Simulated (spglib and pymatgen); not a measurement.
Sc(CoSi)$_{2}$: a form to analyse

Sc(CoSi)2: tetragonal, a = 3.7492 Å, b = 3.7492 Å, c = 9.5391 Å, α = 90.00°, β = 90.00°, γ = 90.00°.

**Question.** Give the spacings of the planes (-2 1 2) and (302) and the angle between them.

**Answer.** d(-2 1 2) = 1.582 Å, d(302) = 1.209 Å, angle between normals 137.1°; both lie in the zone [2 10 -3].

**Question.** Give the spacings of the planes (031) and (1 2 -2) and the angle between them.

**Answer.** d(031) = 1.239 Å, d(1 2 -2) = 1.582 Å, angle between normals 37.5°; both lie in the zone [-8 1 -3].

**Question.** Give the spacings of the planes (121) and (-1 2 2) and the angle between them.

**Answer.** d(121) = 1.651 Å, d(-1 2 2) = 1.582 Å, angle between normals 52.1°; both lie in the zone [2 -3 4].

The structure is the DFT-relaxed one (GGA, GGA+U or r2SCAN) of Materials Project entry mp-4131. By spglib and pymatgen, symprec 0.01 Å.
